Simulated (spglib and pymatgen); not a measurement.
```
KCeGeSe4
1.0
    6.95073     0.00000     0.00000
    0.00000     7.10504     0.00000
   -2.80959     0.00000     8.70769
K Ce Ge Se
2 2 2 8
Direct
  0.24292   0.27539   0.93692
  0.75708   0.77539   0.06308
  0.73177   0.78817   0.55351
  0.26823   0.28817   0.44649
  0.71773   0.25458   0.31925
  0.28227   0.75458   0.68075
  0.92065   0.25127   0.15484
  0.07935   0.75127   0.84516
  0.48969   0.02951   0.71372
  0.51031   0.52951   0.28628
  0.92512   0.19490   0.57637
  0.07488   0.69490   0.42363
  0.46830   0.01089   0.27187
  0.53170   0.51089   0.72813
```

Problem. Determine the space group and list the independent atoms.

Solution. Monoclinic, point group 2, Pearson symbol mP14; the primitive cell holds 14 atoms. Sites, in one of the equivalent choices of origin:

Space group P2₁ (No. 4); a = 6.9507 Å, b = 7.1050 Å, c = 9.1497 Å, α = 90.00°, β = 107.88°, γ = 90.00°

```json
[
 {"atom": "K", "site": "2a", "symmetry": "1", "x": "0.2429", "y": "0.2754", "z": "0.9369"},
 {"atom": "Ce", "site": "2a", "symmetry": "1", "x": "0.2682", "y": "0.2882", "z": "0.4465"},
 {"atom": "Ge", "site": "2a", "symmetry": "1", "x": "0.7177", "y": "0.2546", "z": "0.3192"},
 {"atom": "Se", "site": "2a", "symmetry": "1", "x": "0.9206", "y": "0.2513", "z": "0.1548"},
 {"atom": "Se", "site": "2a", "symmetry": "1", "x": "0.4897", "y": "0.0295", "z": "0.7137"},
 {"atom": "Se", "site": "2a", "symmetry": "1", "x": "0.0749", "y": "0.6949", "z": "0.4236"},
 {"atom": "Se", "site": "2a", "symmetry": "1", "x": "0.4683", "y": "0.0109", "z": "0.2719"}
]
```

The structure is the DFT-relaxed one (GGA, GGA+U or r2SCAN) of Materials Project entry mp-21176. By spglib and pymatgen, symprec 0.01 Å.
